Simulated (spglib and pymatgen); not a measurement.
Space group P-3m1 (No. 164); a = b = 2.4874 Å, c = 4.0633 Å, α = β = 90.00°, γ = 120.00°

| atom | site | symmetry | x | y | z |
|---|---|---|---|---|---|
| Co | 2d | 3m. | 0.6667 | 0.3333 | 0.2599 |

Describe the stacking of atomic layers parallel to (110) and the surface mesh of an ideal cut.

Surface mesh 4.063 Å × 4.308 Å, angle 90.0°, area 17.51 Å². The stacking repeats (up to a lateral shift) every 1.244 Å. Layers (atoms within 0.1 Å grouped), per mesh:

| layer | height (Å) | atoms | gap to next (Å) |
|---|---|---|---|
| 1 | 0.00 | Co2 | 1.24 |

Coordinates from mp-1271142 of the Materials Project (computed, not measured). (spglib and pymatgen; tolerance 0.01 Å.)
